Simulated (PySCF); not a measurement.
Cl2GeH, SMILES [Cl][GeH][Cl] (connectivity only; charge and spin as stated), charge +1, multiplicity 1.

Coordinates come from a ωB97X-D3(BJ)/def2-TZVP optimisation. The spin state was assumed, not searched. The isomer is the one that the SMILES or the coordinates give; other isomers of the formula were not compared.

Method: ωB97X/def2-TZVPD (PySCF).

The molecule is in vacuum.

Computed frontier levels, gap, dipole moment and polarisability:
```
Quantity                                                           Value
------------------------------------------------  ----------------------
highest occupied level                                         -18.02 eV
lowest empty level                                              -7.00 eV
orbital gap                                                     11.02 eV
dipole moment about the centre of nuclear charge                  2.19 D
mean static polarisability                          47.9 bohr³ (7.10 Å³)
polarisability, principal values                  34.5, 46.6, 62.5 bohr³
```
